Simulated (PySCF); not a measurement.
Gas-phase reaction: 2 GeH2Cl2 + 3 H2 ⇌ Ge2H6 + 4 HCl

Energies from PySCF, thermal terms from the rigid-rotor harmonic-oscillator model, ideal gas at 1 bar. † marks an energy on the PBE0/def2-TZVP geometry and frequencies; other levels use their own. MP2 freezes the core. 6-31G* has spherical d functions here. All species are closed-shell singlets. Ge: all electrons, no relativistic terms. MP2 isn't extrapolated to the basis-set limit.

MP2/def2-SVP† gives ΔH°(298 K) = 198 kJ.

What do HF/6-31G*, M06-2X/def2-TZVP†, LDA/def2-TZVP† give?

HF/6-31G*: 224 kJ; M06-2X/def2-TZVP†: 279 kJ; LDA/def2-TZVP†: 186 kJ. For scale, ΔH°(298 K) is 198 kJ at this level, 220 kJ at ωB97M-V/def2-TZVP†, and runs from 173 to 279 kJ over the 19 levels computed.
